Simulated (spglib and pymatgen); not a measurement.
This cell was written in a non-standard basis with a shifted origin.

```cif
data_Ba8Cd6Nd4Se20
_chemical_formula_sum 'Ba8 Cd6 Nd4 Se20'
_space_group_name_H-M_alt 'P 1'
_space_group_IT_number 1
_cell_length_a 33.99529
_cell_length_b 4.40246
_cell_length_c 29.73309
_cell_angle_alpha 85.754
_cell_angle_beta 163.946
_cell_angle_gamma 90.000
loop_
_space_group_symop_operation_xyz
  'x, y, z'
loop_
_atom_site_label
_atom_site_type_symbol
_atom_site_fract_x
_atom_site_fract_y
_atom_site_fract_z
_atom_site_occupancy
Ba1 Ba 0.79610 0.55658 0.19859 1
Ba2 Ba 0.66880 0.25558 0.80059 1
Ba3 Ba 0.38560 0.53848 0.23479 1
Ba4 Ba 0.93920 0.39438 0.52299 1
Ba5 Ba 0.50520 0.08738 0.13699 1
Ba6 Ba 0.91930 0.24498 0.82179 1
Ba7 Ba 0.13880 0.04458 0.22259 1
Ba8 Ba 0.22320 0.36968 0.57239 1
Cd1 Cd 0.19780 0.70888 0.89399 1
Cd2 Cd 0.67390 0.92888 0.45399 1
Cd3 Cd 0.14460 0.82858 0.65459 1
Cd4 Cd 0.78580 0.75798 0.79579 1
Cd5 Cd 0.79670 0.11748 0.07679 1
Cd6 Cd 0.10500 0.50528 0.30119 1
Nd1 Nd 0.35780 0.48318 0.34539 1
Nd2 Nd 0.94090 0.31458 0.68259 1
Nd3 Nd 0.45290 0.80858 0.69459 1
Nd4 Nd 0.52780 0.14818 0.01539 1
Se1 Se 0.44990 0.90108 0.50959 1
Se2 Se 0.61530 0.48678 0.33819 1
Se3 Se 0.22840 0.73678 0.83819 1
Se4 Se 0.35340 0.39548 0.52079 1
Se5 Se 0.54770 0.22618 0.85939 1
Se6 Se 0.65190 0.34388 0.62399 1
Se7 Se 0.46360 0.71568 0.88039 1
Se8 Se 0.98610 0.75698 0.79779 1
Se9 Se 0.98910 0.97928 0.35319 1
Se10 Se 0.28040 0.05728 0.19719 1
Se11 Se 0.05510 0.63148 0.04879 1
Se12 Se 0.89180 0.87628 0.55919 1
Se13 Se 0.90160 0.65018 0.01139 1
Se14 Se 0.57990 0.58608 0.13959 1
Se15 Se 0.20270 0.31848 0.67479 1
Se16 Se 0.64950 0.89908 0.51359 1
Se17 Se 0.84270 0.98768 0.33639 1
Se18 Se 0.74090 0.67398 0.96379 1
Se19 Se 0.26440 0.14808 0.01559 1
Se20 Se 0.14840 0.95608 0.39959 1
```

Problem. What is the symmetry of this crystal? Give space group, standard cell and sites.

Solution. Orthorhombic, point group mm2, Pearson symbol oS76; the primitive cell holds 38 atoms. Sites, in one of the equivalent choices of origin:

Space group Cmc2₁ (No. 36); a = 4.402 Å, b = 19.200 Å, c = 28.055 Å, α = 90.00°, β = 90.00°, γ = 90.00°

```json
[
 {"atom": "Ba", "site": "4a", "symmetry": "m..", "x": "0.0000", "y": "0.5942", "z": "0.1611"},
 {"atom": "Ba", "site": "4a", "symmetry": "m..", "x": "0.0000", "y": "0.5751", "z": "0.3424"},
 {"atom": "Ba", "site": "4a", "symmetry": "m..", "x": "0.0000", "y": "0.1659", "z": "0.8904"},
 {"atom": "Ba", "site": "4a", "symmetry": "m..", "x": "0.0000", "y": "0.1656", "z": "0.6078"},
 {"atom": "Nd", "site": "4a", "symmetry": "m..", "x": "0.0000", "y": "0.5030", "z": "0.0003"},
 {"atom": "Nd", "site": "4a", "symmetry": "m..", "x": "0.0000", "y": "0.0825", "z": "0.7462"},
 {"atom": "Cd", "site": "4a", "symmetry": "m..", "x": "0.0000", "y": "0.2147", "z": "0.2686"},
 {"atom": "Cd", "site": "4a", "symmetry": "m..", "x": "0.0000", "y": "0.1557", "z": "0.0387"},
 {"atom": "Cd", "site": "4a", "symmetry": "m..", "x": "0.0000", "y": "0.1482", "z": "0.4548"},
 {"atom": "Se", "site": "4a", "symmetry": "m..", "x": "0.0000", "y": "0.4208", "z": "0.1754"},
 {"atom": "Se", "site": "4a", "symmetry": "m..", "x": "0.0000", "y": "0.4075", "z": "0.3183"},
 {"atom": "Se", "site": "4a", "symmetry": "m..", "x": "0.0000", "y": "0.3460", "z": "0.0098"},
 {"atom": "Se", "site": "4a", "symmetry": "m..", "x": "0.0000", "y": "0.3436", "z": "0.4815"},
 {"atom": "Se", "site": "4a", "symmetry": "m..", "x": "0.0000", "y": "0.2373", "z": "0.7307"},
 {"atom": "Se", "site": "4a", "symmetry": "m..", "x": "0.0000", "y": "0.2099", "z": "0.1227"},
 {"atom": "Se", "site": "4a", "symmetry": "m..", "x": "0.0000", "y": "0.2067", "z": "0.3684"},
 {"atom": "Se", "site": "4a", "symmetry": "m..", "x": "0.0000", "y": "0.0719", "z": "0.2523"},
 {"atom": "Se", "site": "4a", "symmetry": "m..", "x": "0.0000", "y": "0.0154", "z": "0.0703"},
 {"atom": "Se", "site": "4a", "symmetry": "m..", "x": "0.0000", "y": "0.0096", "z": "0.4260"}
]
```

Coordinates from mp-10409 of the Materials Project (computed, not measured). Analysis: spglib and pymatgen, 0.01 Å.
